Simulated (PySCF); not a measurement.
Gas-phase reaction: 3 i-Si4H10 ⇌ 2 c-Si3H6 + 3 Si2H6

Energies from PySCF, thermal terms from the rigid-rotor harmonic-oscillator model, ideal gas at 1 bar. † marks an energy on the PBE0/def2-TZVP geometry and frequencies; other levels use their own. MP2 freezes the core. 6-31G* has spherical d functions here. All species are closed-shell singlets. c-Si3H6: computed as isolated molecules; such fragments, hydroxides, amides, oligomers or adducts are transient or little studied in the gas. MP2 isn't extrapolated to the basis-set limit; its ΔH°(298 K) is 327.1 kJ in def2-SVP and 323.1 kJ in def2-TZVPP. The harmonic model lacks anharmonicity and excited electronic states, which grow with temperature; levels with a mode under 35 cm⁻¹ are left out. Internal rotation in i-Si4H10, Si2H6 is treated as a harmonic vibration of one conformer, which makes the entropy rough.

```json
[
 {"level": "BLYP/def2-TZVP†", "ΔE electronic, kJ": "280", "ΔH°(298 K), kJ": "263", "ΔS°(298 K), J/K": "210", "ΔG°(2500 K), kJ": "-183"},
 {"level": "HF/6-31G*", "ΔE electronic, kJ": "335", "ΔH°(298 K), kJ": "318", "ΔS°(298 K), J/K": "195", "ΔG°(2500 K), kJ": "-87"},
 {"level": "M06-2X/def2-TZVP†", "ΔE electronic, kJ": "321", "ΔH°(298 K), kJ": "304", "ΔS°(298 K), J/K": "210", "ΔG°(2500 K), kJ": "-142"},
 {"level": "MP2/def2-TZVPP†", "ΔE electronic, kJ": "340", "ΔH°(298 K), kJ": "323", "ΔS°(298 K), J/K": "210", "ΔG°(2500 K), kJ": "-122"},
 {"level": "PBE/def2-TZVP†", "ΔE electronic, kJ": "297", "ΔH°(298 K), kJ": "280", "ΔS°(298 K), J/K": "210", "ΔG°(2500 K), kJ": "-166"},
 {"level": "PBE0/def2-SVP†", "ΔE electronic, kJ": "323", "ΔH°(298 K), kJ": "306", "ΔS°(298 K), J/K": "210", "ΔG°(2500 K), kJ": "-139"},
 {"level": "LDA/def2-TZVP†", "ΔE electronic, kJ": "324", "ΔH°(298 K), kJ": "306", "ΔS°(298 K), J/K": "210", "ΔG°(2500 K), kJ": "-139"},
 {"level": "ωB97X-V/def2-TZVP†", "ΔE electronic, kJ": "336", "ΔH°(298 K), kJ": "319", "ΔS°(298 K), J/K": "210", "ΔG°(2500 K), kJ": "-127"}
]
```
ΔH° is lowest at BLYP/def2-TZVP† and highest at MP2/def2-TZVPP†. No reference value is set beside these.
